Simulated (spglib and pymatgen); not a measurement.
Space group Ccce, origin choice 1 (No. 68); a = 6.4647 Å, b = 11.6093 Å, c = 6.4454 Å, α = β = γ = 90.00°

```
atom  site  symmetry       x       y       z
----  ----  --------  ------  ------  ------
Sn     16i         1  0.3291  0.1262  0.3303
Pd      4b       222  0.5000  0.5000  0.5000
```

All Pd atoms are moved by 0.15 Å along [100], the rest is kept.

Question: Which space group has the crystal after this change?

Answer: Orthorhombic, point group mm2 (order 4, from 8), Pearson symbol oS20. Sites in one of the equivalent settings:

Space group Aea2 (No. 41); a = 6.4454 Å, b = 11.6093 Å, c = 6.4647 Å, α = β = γ = 90.00°

```tsv
atom	site	symmetry	x	y	z
Sn	8b	1	0.1697	0.3738	0.3291
Sn	8b	1	0.1697	0.1262	0.1709
Pd	4a	..2	0.0000	0.0000	0.5232
```

Structure: Materials Project mp-2128, relaxed with DFT. By spglib and pymatgen, symprec 0.01 Å.
